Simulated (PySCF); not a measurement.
2,3-dichlorobuta-1,3-diene (C₄H₄Cl₂), SMILES C(=C)(C(Cl)=C)Cl. The structure is a stationary point at PBE-D3(BJ)/def2-SVP. One conformer was computed; it need not be the lowest.

Computed equilibrium geometry at PBE-D3(BJ)/def2-SVP (PySCF confirms it by a frequency run) as bond lengths and angles, and its point group (one conformer of several):
point group C2h.
Atoms: C1 C2 Cl3 C4 C5 Cl6 H7 H8 H9 H10. Bond lengths (Å): C1–C2 1.350, C1–H7 1.098, C1–H8 1.098, C2–Cl3 1.756, C2–C4 1.476, C4–C5 1.350, C4–Cl6 1.756, C5–H9 1.098, C5–H10 1.098. Bond angles (°): C2–C1–H7 120.8, C2–C1–H8 119.7, H7–C1–H8 119.5, C1–C2–Cl3 119.1, C1–C2–C4 126.0, Cl3–C2–C4 115.0, C2–C4–C5 126.0, C2–C4–Cl6 115.0, C5–C4–Cl6 119.1, C4–C5–H9 119.7, C4–C5–H10 120.8, H9–C5–H10 119.5.
Charge 0, spin multiplicity 1.
